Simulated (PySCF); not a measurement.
Gas-phase reaction: Zn(OH)2 + 2 H2O = ZnH2 + 4 OH

Method: PySCF energies plus ideal-gas RRHO corrections (1 bar). † marks an energy on the PBE0/def2-TZVP geometry and frequencies; other levels use their own. MP2 and CCSD(T) freeze the core. 6-31G* has spherical d functions here. Open shells (unrestricted): OH (multiplicity 2, electronic degeneracy 4); the rest are closed-shell singlets. Spin-orbit splitting is ignored; it lowers the true energy and changes the entropy of OH. B3LYP is the form with VWN-RPA correlation. Zn: all electrons, no relativistic terms. No R ln 2 is added for the mirror-image form of Zn(OH)2. Zn(OH)2, ZnH2: computed as isolated molecules; such fragments, hydroxides, amides, oligomers or adducts are transient or little studied in the gas. MP2 isn't extrapolated to the basis-set limit; its ΔH°(298 K) is 1150.2 kJ in def2-SVP and 1244.4 kJ in def2-TZVPP. CCSD(T) isn't extrapolated to the basis-set limit; its ΔH°(298 K) is 1051.2 kJ in def2-SVP and 1131.0 kJ in def2-TZVPP. The harmonic model lacks anharmonicity and excited electronic states, which grow with temperature; levels with a mode under 35 cm⁻¹ are left out.

| level | ΔE electronic, kJ | ΔH°(298 K), kJ | ΔS°(298 K), J/K | ΔG°(1400 K), kJ |
|---|---|---|---|---|
| B3LYP/6-31G* | 1171 | 1117 | 276 | 718 |
| CCSD(T)/def2-TZVPP† | 1183 | 1131 | 274 | 738 |
| M06-2X/def2-TZVP† | 1215 | 1164 | 274 | 770 |
| MP2/def2-SVP† | 1202 | 1150 | 274 | 757 |
| MP2/def2-TZVPP† | 1296 | 1244 | 274 | 851 |
| PBE0/def2-QZVP† | 1180 | 1129 | 274 | 736 |
ΔH° is lowest at B3LYP/6-31G* and highest at MP2/def2-TZVPP†. No reference value is set beside these.
